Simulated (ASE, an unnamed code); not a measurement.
One thermal frame of Mg (hcp), cell Mg64, started from the crystal [in the CHGNet run: it stayed crystalline; mean temperature 298 K (target 300 K); density 1.72 g/cm³], 300 K, computed in the unnamed code (plane waves, PAW) at several levels on the same positions and k-sampling (one point, (1/4, 1/4, 1/4)); no spin polarisation or spin-orbit coupling.

The frame comes from MD with CHGNet (ASE). The base level is PBE (cutoff 420 eV), whose static pressure on this k-sampling is 0.1 GPa. On the run's last frame a denser k-mesh moved the forces by 0.020 eV/Å rms, the static pressure by -0.02 GPa and the free energy by -10 meV/atom, which is about how far such values are converged. CHGNet's forces on these frames are only 0.68 times the DFT ones, so the atoms are displaced more than DFT's own dynamics would at this temperature. That check is the base level's. Differences between levels on one k-sampling err less than the absolute values. Cutoffs of the other levels: 500 eV for r2SCAN, the files' default (420 eV for most) otherwise. Volume per atom 23.46 Å³.

| level | static pressure less the base's (GPa) | rms force change from the base (eV/Å) | cost |
|---|---|---|---|
| PBE | 0 | 0 | (base) |
| r2SCAN | … | … | roughly 3 core-minutes |

### Question
What belongs in the gaps?

### Answer

- r2SCAN, static pressure less the base's (GPa): -0.7
- r2SCAN, rms force change from the base (eV/Å): 0.03

The unnamed code is an electronic-structure program.
